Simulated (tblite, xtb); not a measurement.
H2I2Si, triplet, at the geometry of the source list (a higher spin typed on purpose: for a closed-shell molecule this is an excited state). Base run: GFN1-xTB (xtb 6.7.1).

xtb was given this input:
```
$ xtb mol.xyz --gfn 1 --uhf 2 --json

# file mol.xyz
5

Si    -0.00390000    -0.26580000     0.00550000
I      2.01550000     1.13410000     0.00510000
I     -1.98110000     1.19200000    -0.05340000
H     -0.03290000    -1.00430000     1.25140000
H      0.00240000    -1.05600000    -1.20860000
```

Programs used: tblite, xtb; a row that names a program was run with it.

Each row names what was changed in the base input (with any setting that the change needs).

```csv
change,ΔE vs base (kcal/mol),dipole (D),G_solv (kcal/mol),SCF cycles
base,0.000,0.08,-,14
file = coord,0.000,0.08,-,14
gbsa = chcl3,-7.68,0.17,-7.75,13
"program = tblite; method = gfn1; option = (--alpb, water)",-2.07,-,-,-
program = tblite; method = gfn1,0.000,-,-,-
alpb = cs2,-5.50,0.05,-5.52,13
acc = 0.1,0.000,0.08,-,14
"program = tblite; method = gfn1; option = (--etemp, 2000)",-9.65,-,-,-
"program = tblite; method = gfn1; option = (--guess, eeq)",0.000,-,-,-
gbsa = acetonitrile,-6.36,0.17,-6.42,13
```

ALPB and GBSA are two models with their own fitted parameters for each solvent, which aren't always the measured dielectric constant.
